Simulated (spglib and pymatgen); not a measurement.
# CeY(MgNi$_{4}$)$_{2}$: one structure

```yaml
crystal:
  lattice:
    - [2.47237, 1.42743, 8.07097]
    - [-2.47237, 1.42743, 8.07097]
    - [0.00000, -2.85485, 8.07097]
  atoms:
    - { symbol: Ce, position: [0.99989, 0.99989, 0.99989] }
    - { symbol: Y, position: [0.50001, 0.50001, 0.50001] }
    - { symbol: Mg, position: [0.12538, 0.12538, 0.12538] }
    - { symbol: Mg, position: [0.62465, 0.62465, 0.62465] }
    - { symbol: Ni, position: [0.05966, 0.56398, 0.56398] }
    - { symbol: Ni, position: [0.56398, 0.05966, 0.56398] }
    - { symbol: Ni, position: [0.56398, 0.56398, 0.05966] }
    - { symbol: Ni, position: [0.56057, 0.06390, 0.06390] }
    - { symbol: Ni, position: [0.06390, 0.56057, 0.06390] }
    - { symbol: Ni, position: [0.06390, 0.06390, 0.56057] }
    - { symbol: Ni, position: [0.81209, 0.81209, 0.81209] }
    - { symbol: Ni, position: [0.31201, 0.31201, 0.31201] }
```

Compute the reciprocal basis b1, b2, b3 (a_i·b_j = 2π δ_ij).

rows in 1/Å:
```
 1.2707   0.7336   0.2595
-1.2707   0.7336   0.2595
 0.0000  -1.4673   0.2595
```

Zone volume 1.451 Å⁻³.

Reduce the Γ-centred 5×5×5 Monkhorst–Pack mesh by symmetry and time reversal: how many points are left?

19 of 125.

Give a standard band path and its points in this reciprocal basis.

This is not unique; one that fits is the path of Hinuma et al. (seekpath, lattice type hR1): Γ–T, T–H_2, H_0–L, L–Γ, Γ–S_0, S_2–F, F–Γ.

| point | k1 | k2 | k3 |
|---|---|---|---|
| Γ | 0.0000 | 0.0000 | 0.0000 |
| T | 0.5000 | 0.5000 | 0.5000 |
| H_2 | 0.8125 | 0.1875 | 0.5000 |
| H_0 | 0.5000 | -0.1875 | 0.1875 |
| L | 0.5000 | 0.0000 | 0.0000 |
| S_0 | 0.3438 | -0.3438 | 0.0000 |
| S_2 | 0.6562 | 0.0000 | 0.3438 |
| F | 0.5000 | 0.0000 | 0.5000 |

The structure is the DFT-relaxed one (GGA, GGA+U or r2SCAN) of Materials Project entry mp-1226870. (spglib and pymatgen; tolerance 0.01 Å.)
